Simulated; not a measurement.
Spin states of [C6H18SbSi2]+, started from a rough xTB geometry. Each multiplicity (1, 3) was relaxed separately from this start (or a copy with other small noise):

```xyz
27

C     -1.9614     1.3970     0.5895
Si    -2.1735    -0.4123    -0.0288
C     -3.4298    -0.5925    -1.4220
C     -2.5417    -1.6129     1.4640
Sb     0.0476    -1.4475    -1.1018
Si     2.2253     0.1029    -0.2669
C      3.4627    -0.2158    -1.6723
C      2.6813    -0.6988     1.3954
C      1.7135     1.9113    -0.1607
H     -2.8713     1.8166     0.9625
H     -1.2173     1.4882     1.4324
H     -1.5788     2.0314    -0.2244
H     -3.6571    -1.5882    -1.6284
H     -3.0341    -0.0499    -2.3035
H     -4.3471    -0.1042    -1.2097
H     -1.7995    -1.4910     2.2207
H     -3.5089    -1.4114     1.8917
H     -2.4968    -2.5984     1.1020
H      3.1416     0.1963    -2.5958
H      3.5677    -1.3170    -1.8036
H      4.4140     0.1583    -1.4392
H      2.8501    -1.7428     1.3004
H      3.5738    -0.2460     1.7974
H      1.9092    -0.4948     2.1776
H      1.2851     2.2759    -1.0764
H      2.6317     2.5158    -0.0781
H      1.1138     2.1300     0.6781
```

Charge 1. Energies are electronic, without zero-point terms. Only these multiplicities were tried. The multiplicity alone is fixed; the spatial state is the one that the search reached.

Results with PBE0/def2-SVP with def2 ECPs (unrestricted):

```tsv
state	ΔE (kcal/mol)	<S²>	point group	bonding	Hessian
broken-symmetry M_S = 0 state	3.5	0.63	C2	same bonds	very flat minimum (lowest mode 20 cm⁻¹; its symmetry is not resolved)
triplet	0.0	2.01	C1	same bonds	very flat minimum (lowest mode 4i cm⁻¹; its symmetry is not resolved)
```

- broken-symmetry M_S = 0 state: Distances (Å): C1–Si2 1.873, C1–H10 1.104, C1–H11 1.100, C1–H12 1.100, Si2–C3 1.867, Si2–C4 1.876, Si2–Sb5 2.651, C3–H13 1.100 (the first ones only); angles (°): Si2–C1–H10 107.8, Si2–C1–H11 112.6, Si2–C1–H12 112.4, H10–C1–H11 107.6, H10–C1–H12 107.3, H11–C1–H12 109.0, C1–Si2–C3 113.2, C1–Si2–C4 113.3 (the first ones only).
- triplet: Bond lengths (Å): C1–Si2 1.868, C1–H10 1.105, C1–H11 1.100, C1–H12 1.100, Si2–C3 1.864, Si2–C4 1.865, Si2–Sb5 2.668, C3–H13 1.100 (the first ones only); angles (°): Si2–C1–H10 107.5, Si2–C1–H11 112.5, Si2–C1–H12 112.4, H10–C1–H11 107.4, H10–C1–H12 107.5, H11–C1–H12 109.2, C1–Si2–C3 114.3, C1–Si2–C4 114.2 (the first ones only).

Spin–orbit coupling is left out, which matters for heavy atoms.
broken-symmetry M_S = 0 state: With <S²> = 0.63, this M_S = 0 solution mixes singlet and triplet and is not a pure singlet.
